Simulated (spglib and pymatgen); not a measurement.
Space group Pa-3 (No. 205); a = b = c = 6.5013 Å, α = β = γ = 90.00°

```json
[
 {"atom": "Te", "site": "8c", "symmetry": ".3.", "x": "0.3690", "y": "0.3690", "z": "0.3690"},
 {"atom": "Rh", "site": "4a", "symmetry": ".-3.", "x": "0.0000", "y": "0.0000", "z": "0.0000"}
]
```

State what symmetry allows for the dielectric, piezoelectric and elastic tensors.


```
Quantity                                                                               Result
------------------------  -------------------------------------------------------------------
Point group                                                                               m-3
Centre of inversion                                                                       yes
Chiral (Sohncke) group                                                                     no
Spontaneous polarisation                                                            forbidden
Dielectric tensor                                       1 independent; non-zero ε11, ε22, ε33
Piezoelectric tensor                                                                 all zero
Elastic tensor            3 independent; non-zero C11, C12, C13, C22, C23, C33, C44, C55, C66
```

(Cartesian frame: a along x, b in the xy plane; Voigt indices.)

Structure: Materials Project mp-754, relaxed with DFT. (spglib and pymatgen; tolerance 0.01 Å.)
